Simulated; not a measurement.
Bond stretch in SiH (cation, charge +1), singlet.

Methods: UCCSD = CCSD on UHF/aug-cc-pVTZ, frozen core; RKS-PBE = restricted PBE/aug-cc-pVTZ; NEVPT4(SD) = FIC NEVPT4(SD) on CASSCF(4,5)/aug-cc-pVTZ, frozen core.

Energies are in kJ/mol, each relative to the lowest point of its own curve near equilibrium.

| R / Å | UCCSD | RKS-PBE | NEVPT4(SD) |
|---|---|---|---|
| 1.24 | 89.6 | 100.3 | 90.1 |
| 1.32 | 38.9 | 46.9 | 39.3 |
| 1.37 | 19.5 | 25.6 | 19.8 |
| 1.44 | 4.3 | 7.6 | 4.5 |
| 1.45 | 3.1 | 6.0 | 3.3 |
| 1.52 | 0.0 | 0.0 | 0.0 |
| 1.58 | 3.5 | 1.0 | 3.3 |
| 1.61 | 6.9 | 3.2 | 6.6 |
| 1.65 | 12.8 | 7.6 | 12.4 |
| 1.77 | 37.7 | 28.3 | 36.8 |
| 1.86 | 60.9 | 48.8 | 59.4 |
| 2.07 | 121.0 | 104.0 | 117.0 |
| 2.30 | 186.9 | 166.1 | 176.7 |
| 2.54 | 243.1 | 225.5 | 227.2 |
| 2.71 | 272.1 | 262.5 | 254.4 |
| 3.06 | 312.2 | 324.4 | 290.3 |
| 3.32 | 315.1 | 358.7 | 304.3 |
| 3.77 | 318.2 | 399.0 | — |
| 4.12 | 319.5 | 418.0 | — |
| 4.58 | 320.6 | 432.3 | — |
| 5.35 | 321.3 | 441.2 | — |
| 6.10 | 321.7 | 442.1 | — |

At the longest distance, 6.10 Å, RKS-PBE lies highest above its minimum (442.1 kJ/mol) and UCCSD lowest (321.7 kJ/mol).

Dashes: no converged value, or the column stops at the first point that the program doubted or that broke a chosen test of continuity, which isn't proof of a fault.

The unrestricted determinant behind UCCSD is spin-contaminated at 1.24 to 1.65, 2.07 to 6.10 Å (<S²> up to 1.0, against 0.00 for a pure singlet). The restricted form behind RKS-PBE keeps the bonding electrons paired and can't separate into open-shell fragments.
